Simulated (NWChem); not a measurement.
# CH2Cl2GeO; SMILES O=[CH][GeH]([Cl])[Cl]

```xyz
7

O      0.0544    -2.8449     0.0000
C      0.6416    -1.7899     0.0000
Ge    -0.3803    -0.0383     0.0000
Cl     0.2363     1.0774    -1.7664
Cl     0.2363     1.0774     1.7664
H      1.7719    -1.7143     0.0000
H     -1.9207    -0.1929     0.0000
```
Atoms are numbered in this order, from 1.

Results from NWChem. Medium grid unless said otherwise, to which SCAN and Minnesota functionals are sensitive. All runs use the structure optimised with PBE-D3(BJ)/def2-SVP. Total energies of different functionals are on different scales.

```csv
level,energy (Ha),highest occupied level (eV),orbital gap (eV),dipole (D)
B3LYP/def2-SVP,-3111.4281,-7.39,4.94,0.27
PBE/def2-SVP,-3110.5423,-6.23,2.87,0.45
MPW1K/def2-SVP,-3111.4947,-8.78,7.23,0.20
Hartree-Fock/def2-SVP,-3107.6808,-11.18,13.00,0.16
r2SCAN0/def2-SVP,-3111.1910,-7.92,5.69,0.27
RPBE/def2-SVP,-3111.1674,-6.19,2.92,0.46
M06-L/def2-SVP,-3111.3001,-6.60,3.45,0.49
BHandHLYP/def2-SVP,-3111.2711,-9.00,7.98,0.11
B97-2/def2-SVP,-3111.9307,-7.45,5.08,0.33
KT2/def2-SVP,-3128.4480,-6.37,3.07,0.40
```
